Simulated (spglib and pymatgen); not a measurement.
Simulated powder pattern, Cu Kα1, λ = 1.54056 Å (kinematic, ideal powder, no thermal factors, no anomalous dispersion; the 14 strongest lines at most, above 1 %, up to 2θ = 90°):

```csv
2θ (°),I/Imax (%)
26.84,11
26.88,7.7
31.91,61
34.15,14
34.18,100
38.32,36
42.25,23
50.68,13
55.34,16
56.83,13
58.35,20
67.99,13
68.05,11
72.08,11
```

Q: To which candidate does the pattern belong?
A) Sm2CdGe2, P4/mbm (No. 127), a = b = 7.4208 Å, c = 4.2744 Å, α = β = γ = 90.00°
B) Sm(GePd)2, I4/mmm (No. 139), a = b = 4.2944 Å, c = 10.0911 Å, α = β = γ = 90.00°
C) SmCdAu, P-62m (No. 189), a = b = 7.7430 Å, c = 4.0737 Å, α = β = 90.00°, γ = 120.00°
D) Sm(AgGe)2, I4/mmm (No. 139), a = b = 4.2419 Å, c = 11.1035 Å, α = β = γ = 90.00°

A: A, Sm2CdGe2, P4/mbm (No. 127), a = b = 7.4208 Å, c = 4.2744 Å, α = β = γ = 90.00°

Other candidates: Sm(GePd)2, DFT-relaxed, Materials Project mp-31491; SmCdAu, DFT-relaxed, Materials Project mp-1206315; Sm(AgGe)2, DFT-relaxed, Materials Project mp-972680.

The structure is the DFT-relaxed one (GGA, GGA+U or r2SCAN) of Materials Project entry mp-1095083. Analysis: spglib and pymatgen, 0.01 Å.
